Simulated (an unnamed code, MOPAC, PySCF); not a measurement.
Quantity: isomer energy relative to the lowest isomer of its set, in kcal/mol, for 25 gas-phase cases. Each level is set beside frozen-core CCSD(T)/cc-pVTZ (unnamed code) at the same geometry; that level has limits of its own, so these are differences and not errors against nature. The cases were drawn at random from main-group species without core potentials whose T1 diagnostic is under 0.02 (0.04 for open shells) and whose DFT solution showed no instability where it was tested. HF, MP2 and DFT values come from PySCF or the unnamed code, semi-empirical ones (differences of heats of formation) from MOPAC.

```json
[
 {"case": "`CC1=C(C)C1` against `C=C/C=C/C` (C–C–C–C torsion 180°)", "reference level": "29.0", "PBE-D3(BJ)/def2-TZVP": "25.5"},
 {"case": "`O/[SiH]=[SiH]\\[SiH3]` (H–O–Si–Si torsion 156°) against `O1[SiH2][SiH2][SiH2]1`", "reference level": "44.9", "PBE-D3(BJ)/def2-TZVP": "41.5"},
 {"case": "`NCN[SiH3]` against `CN[SiH2]N`", "reference level": "26.5", "PBE-D3(BJ)/def2-TZVP": "25.5"},
 {"case": "`CC=C1CC1` against `C=C/C=C/C` (C–C–C–C torsion 180°)", "reference level": "20.0", "PBE-D3(BJ)/def2-TZVP": "16.6"},
 {"case": "`C#CCC` against `C=CC=C` (C–C–C–C torsion 180°)", "reference level": "13.4", "PBE-D3(BJ)/def2-TZVP": "16.1"},
 {"case": "`C=C/C=C\\C` (C–C–C–C torsion 180°) against `C=C/C=C/C` (C–C–C–C torsion 180°)", "reference level": "1.19", "PBE-D3(BJ)/def2-TZVP": "1.20"},
 {"case": "`CBCO` (C–B–C–O torsion -179°, B–C–O–H torsion -1°) against `CB(C)O` (C–B–O–H torsion 2°)", "reference level": "60.4", "PBE-D3(BJ)/def2-TZVP": "57.2"},
 {"case": "`C/N=C(\\N)O` against `NCNC=O`", "reference level": "0.84", "PBE-D3(BJ)/def2-TZVP": "1.49"},
 {"case": "`C[C@@H]1CC1=[SiH2]` against `C#CC[SiH2]C`", "reference level": "28.4", "PBE-D3(BJ)/def2-TZVP": "21.5"},
 {"case": "`OC[SiH3]` (H–O–C–Si torsion 60°) against `C[SiH2]O` (C–Si–O–H torsion 70°)", "reference level": "48.5", "PBE-D3(BJ)/def2-TZVP": "45.8"},
 {"case": "`CC1=CCC1` against `C=C/C=C/C` (C–C–C–C torsion 180°)", "reference level": "9.28", "PBE-D3(BJ)/def2-TZVP": "8.25"},
 {"case": "`NC[SiH2]N` against `CN[SiH2]N`", "reference level": "17.3", "PBE-D3(BJ)/def2-TZVP": "15.8"},
 {"case": "`C=[SiH][SiH2][SiH3]` (C–Si–Si–Si torsion 111°) against `C1[SiH2][SiH2][SiH2]1`", "reference level": "29.0", "PBE-D3(BJ)/def2-TZVP": "29.7"},
 {"case": "`OB1C=C1` (H–O–B–C torsion 180°) against `C=CB=O`", "reference level": "29.5", "PBE-D3(BJ)/def2-TZVP": "27.7"},
 {"case": "`C=C=[Si](C)C` against `C#CC[SiH2]C`", "reference level": "8.99", "PBE-D3(BJ)/def2-TZVP": "2.89"},
 {"case": "`C/[SiH]=[SiH]/[SiH3]` against `C1[SiH2][SiH2][SiH2]1`", "reference level": "22.6", "PBE-D3(BJ)/def2-TZVP": "21.8"},
 {"case": "`N/C=N\\CO` (C–N–C–O torsion -52°, N–C–O–H torsion -61°) against `NCNC=O`", "reference level": "12.3", "PBE-D3(BJ)/def2-TZVP": "13.2"},
 {"case": "`NC(N)[SiH3]` against `CN[SiH2]N`", "reference level": "42.3", "PBE-D3(BJ)/def2-TZVP": "40.1"},
 {"case": "`C1=CCC1` against `C=CC=C` (C–C–C–C torsion 180°)", "reference level": "11.4", "PBE-D3(BJ)/def2-TZVP": "10.3"},
 {"case": "`C=C=CC[SiH3]` against `C#CC[SiH2]C`", "reference level": "10.1", "PBE-D3(BJ)/def2-TZVP": "5.74"},
 {"case": "`O=[Si]([SiH3])[SiH2]O` (Si–Si–Si–O torsion 1°, Si–Si–O–H torsion -179°) against `O1[SiH2]O[SiH2][SiH2]1`", "reference level": "83.3", "PBE-D3(BJ)/def2-TZVP": "74.2"},
 {"case": "`[H]/N=C(\\N)OC` against `NCNC=O`", "reference level": "5.03", "PBE-D3(BJ)/def2-TZVP": "6.66"},
 {"case": "`CC[SiH]1C=C1` (C–C–Si–C torsion 25°) against `C#CC[SiH2]C`", "reference level": "6.82", "PBE-D3(BJ)/def2-TZVP": "2.70"},
 {"case": "`Clc1ccc2ccsc2c1` against `Clc1cccc2sccc12`", "reference level": "0.58", "PBE-D3(BJ)/def2-TZVP": "0.56"},
 {"case": "`C/C=C/S` (C–C–S–H torsion 0°) against `CC(C)=S`", "reference level": "6.16", "PBE-D3(BJ)/def2-TZVP": "5.25"}
]
```

### Question
How far do PBE and the other levels lie from the reference level over this set, and where does PBE do worst and best?

### Answer

```json
[
 {"level": "B3LYP-D3(BJ)/def2-TZVP", "cases": "12", "mean signed difference": "+0.13", "mean absolute difference": "1.44", "largest": "+3.58"},
 {"level": "PBE-D3(BJ)/def2-TZVP", "cases": "25", "mean signed difference": "-2.03", "mean absolute difference": "2.55", "largest": "-9.11"},
 {"level": "r2SCAN-D4/def2-TZVP", "cases": "5", "mean signed difference": "+0.53", "mean absolute difference": "0.96", "largest": "+1.93"},
 {"level": "ωB97X-D3(BJ)/def2-TZVP", "cases": "4", "mean signed difference": "+3.25", "mean absolute difference": "3.64", "largest": "+5.58"},
 {"level": "frozen-core MP2/cc-pVTZ", "cases": "25", "mean signed difference": "+0.44", "mean absolute difference": "1.59", "largest": "+3.63"},
 {"level": "B3LYP/3-21G", "cases": "22", "mean signed difference": "+1.53", "mean absolute difference": "4.00", "largest": "+9.85"},
 {"level": "B3LYP/6-311+G**", "cases": "22", "mean signed difference": "-0.69", "mean absolute difference": "2.31", "largest": "-10.9"},
 {"level": "B3LYP/6-31G*", "cases": "22", "mean signed difference": "-1.08", "mean absolute difference": "2.59", "largest": "-6.45"},
 {"level": "B3LYP/LANL2DZ", "cases": "11", "mean signed difference": "-4.92", "mean absolute difference": "6.28", "largest": "-21.0"},
 {"level": "BP86/6-31G*", "cases": "22", "mean signed difference": "-3.02", "mean absolute difference": "4.18", "largest": "-12.2"},
 {"level": "M06-2X/6-31G*", "cases": "22", "mean signed difference": "-1.39", "mean absolute difference": "2.74", "largest": "-7.14"},
 {"level": "PBE/6-31G*", "cases": "22", "mean signed difference": "-3.57", "mean absolute difference": "4.64", "largest": "-13.3"},
 {"level": "SVWN5/6-31G*", "cases": "22", "mean signed difference": "-4.53", "mean absolute difference": "5.08", "largest": "-19.2"},
 {"level": "frozen-core MP2/6-31G*", "cases": "22", "mean signed difference": "-0.18", "mean absolute difference": "2.56", "largest": "+6.23"},
 {"level": "HF/3-21G", "cases": "22", "mean signed difference": "+5.39", "mean absolute difference": "6.08", "largest": "+18.6"},
 {"level": "HF/6-31G*", "cases": "22", "mean signed difference": "+2.05", "mean absolute difference": "2.84", "largest": "+12.2"},
 {"level": "HF/STO-3G", "cases": "22", "mean signed difference": "-2.08", "mean absolute difference": "13.0", "largest": "+29.8"},
 {"level": "HF/cc-pVTZ", "cases": "25", "mean signed difference": "+2.63", "mean absolute difference": "3.34", "largest": "+12.5"},
 {"level": "AM1", "cases": "22", "mean signed difference": "-2.13", "mean absolute difference": "8.91", "largest": "+29.6"},
 {"level": "PM3", "cases": "22", "mean signed difference": "-2.29", "mean absolute difference": "4.76", "largest": "-13.4"},
 {"level": "PM6", "cases": "22", "mean signed difference": "-1.33", "mean absolute difference": "4.70", "largest": "+11.8"},
 {"level": "PM7", "cases": "22", "mean signed difference": "-4.96", "mean absolute difference": "7.69", "largest": "-28.1"}
]
```
PBE-D3(BJ)/def2-TZVP lies farthest off for `O=[Si]([SiH3])[SiH2]O` (Si–Si–Si–O torsion 1°, Si–Si–O–H torsion -179°) against `O1[SiH2]O[SiH2][SiH2]1` (-9.11 kcal/mol); `C[C@@H]1CC1=[SiH2]` against `C#CC[SiH2]C` (-6.92 kcal/mol); `C=C=[Si](C)C` against `C#CC[SiH2]C` (-6.10 kcal/mol). It lies closest for `C=C/C=C\C` (C–C–C–C torsion 180°) against `C=C/C=C/C` (C–C–C–C torsion 180°) (+0.01 kcal/mol); `Clc1ccc2ccsc2c1` against `Clc1cccc2sccc12` (-0.02 kcal/mol); `C=[SiH][SiH2][SiH3]` (C–Si–Si–Si torsion 111°) against `C1[SiH2][SiH2][SiH2]1` (+0.64 kcal/mol).
